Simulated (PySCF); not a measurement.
Gas-phase reaction: 4 F + C2H2 (acetylene) + 2 C2H5F = 3 CH3CHF2

Method: PySCF energies plus ideal-gas RRHO corrections (1 bar). † marks an energy on the PBE0/def2-TZVP geometry and frequencies; other levels use their own. 6-31G* has spherical d functions here. Open shells (unrestricted): F (multiplicity 2); the rest are closed-shell singlets. Spin-orbit splitting is ignored; it lowers the true energy and changes the entropy of F. B3LYP is the form with VWN-RPA correlation.

B3LYP/6-31G* gives ΔH°(298 K) = -1556 kJ.

Question: What do PBE/def2-SVP, PBE/def2-TZVP†, BLYP/def2-TZVP† give?

Answer: PBE/def2-SVP: -1688 kJ; PBE/def2-TZVP†: -1607 kJ; BLYP/def2-TZVP†: -1505 kJ. For scale, ΔH°(298 K) is -1556 kJ at this level, -1534 kJ at ωB97M-V/def2-TZVP†, and runs from -1965 to -998 kJ over the 20 levels computed († marks an energy on the PBE0/def2-TZVP geometry).
